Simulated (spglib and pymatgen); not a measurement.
An unreduced description of a crystal follows.

```xyz
28
Lattice="-7.0009 -9.1540 9.5954 -1.6476 -2.9688 9.5954 -0.0524 6.1852 0.0000" Properties=species:S:1:pos:R:3 pbc="T T T"
Mn    -5.8177    -7.3032    15.2068
Mn    -5.9006    -4.2524     8.2031
Mn    -3.2414     0.3441     8.2242
Mn    -1.5109     3.3846     5.6479
Mn    -5.9009    -7.4216     8.2070
Mn    -6.7290    -8.9141    12.6669
Mn    -4.1527    -1.2668     5.6843
Mn    -4.0695    -1.1484    12.6842
Mn    -1.4847     0.2920     5.6479
Mn    -4.0698    -4.3176    12.6880
O     -3.0396    -2.8194     4.5751
O     -5.8851    -7.2227    11.7160
O     -7.7535   -10.3364    14.2032
O     -5.0224    -2.7155    13.9009
O     -4.0410    -4.1778     9.1636
O     -5.9294    -4.3922    11.7275
O     -2.2170     1.7664     6.6880
O     -7.6956    -7.5836    14.0659
O     -2.2749    -0.9864     6.8252
O     -4.0853    -1.3473     9.1752
O     -6.7733    -5.8184     9.3565
O     -1.5979    -2.7478     9.1675
O     -3.1971    -2.7516    11.5347
O     -4.9480    -5.8545     6.9903
O     -6.9308    -5.7506    16.3161
O     -1.3716     3.3318     2.1283
V     -6.7314    -5.8188    11.1470
V     -3.2391    -2.7511     9.7442
```

Question: Reduce this cell to its standard setting and name the space group.

Answer: Triclinic, point group -1, Pearson symbol aP28; the primitive cell holds 28 atoms. Sites, in one of the equivalent choices of origin:

Space group P-1 (No. 2); a = 5.4058 Å, b = 6.1854 Å, c = 10.1784 Å, α = 106.88°, β = 99.32°, γ = 90.49°

```json
[
 {"atom": "Mn", "site": "2i", "symmetry": "1", "x": "0.2418", "y": "0.3627", "z": "0.7315"},
 {"atom": "Mn", "site": "2i", "symmetry": "1", "x": "0.5052", "y": "0.2498", "z": "0.0038"},
 {"atom": "Mn", "site": "2i", "symmetry": "1", "x": "0.2584", "y": "0.8931", "z": "0.2663"},
 {"atom": "Mn", "site": "2i", "symmetry": "1", "x": "0.2535", "y": "0.3809", "z": "0.2667"},
 {"atom": "Mn", "site": "1a", "symmetry": "-1", "x": "0.0000", "y": "0.0000", "z": "0.0000"},
 {"atom": "Mn", "site": "1c", "symmetry": "-1", "x": "0.0000", "y": "0.5000", "z": "0.0000"},
 {"atom": "V", "site": "2i", "symmetry": "1", "x": "0.8028", "y": "0.2129", "z": "0.4269"},
 {"atom": "O", "site": "2i", "symmetry": "1", "x": "0.6301", "y": "0.4114", "z": "0.3676"},
 {"atom": "O", "site": "2i", "symmetry": "1", "x": "0.3665", "y": "0.0468", "z": "0.6336"},
 {"atom": "O", "site": "2i", "symmetry": "1", "x": "0.8898", "y": "0.3522", "z": "0.1227"},
 {"atom": "O", "site": "2i", "symmetry": "1", "x": "0.0996", "y": "0.2096", "z": "0.8916"},
 {"atom": "O", "site": "2i", "symmetry": "1", "x": "0.3930", "y": "0.5734", "z": "0.1399"},
 {"atom": "O", "site": "2i", "symmetry": "1", "x": "0.3271", "y": "0.0567", "z": "0.1118"},
 {"atom": "O", "site": "2i", "symmetry": "1", "x": "0.0878", "y": "0.1846", "z": "0.3668"},
 {"atom": "O", "site": "2i", "symmetry": "1", "x": "0.1317", "y": "0.6976", "z": "0.3865"}
]
```

Coordinates from mp-1194191 of the Materials Project (computed, not measured). (spglib and pymatgen; tolerance 0.01 Å.)
